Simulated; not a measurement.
## MnSi in Fm-3m

Space group Fm-3m (No. 225); a = 4.8433 Å, b = 4.8433 Å, c = 4.8433 Å, α = 90.00°, β = 90.00°, γ = 90.00°

```
atom  site  symmetry       x       y       z
----  ----  --------  ------  ------  ------
Si      4a      m-3m  0.0000  0.0000  0.0000
Mn      4b      m-3m  0.5000  0.5000  0.5000
```

All Mn atoms are moved by 0.15 Å along [111], the rest is kept.

### Question
What space group results, and how do the sites split?

### Answer
Trigonal, point group 3m (order 6, from 48), Pearson symbol hR2. (No energy is implied.) Sites in one of the equivalent settings:

Space group R3m, hexagonal axes (No. 160); a = b = 3.425 Å, c = 8.389 Å, α = β = 90.00°, γ = 120.00°

```json
[
 {"atom": "Si", "site": "3a", "symmetry": "3m", "x": "0.0000", "y": "0.0000", "z": "0.0000"},
 {"atom": "Mn", "site": "3a", "symmetry": "3m", "x": "0.0000", "y": "0.0000", "z": "0.4821"}
]
```

Relaxed structure: PBE, magnetic, in a state not proven the lowest, no dispersion term. This is a model phase: the elements were set into a structure type, and it need not exist. (spglib and pymatgen; tolerance 0.01 Å.)
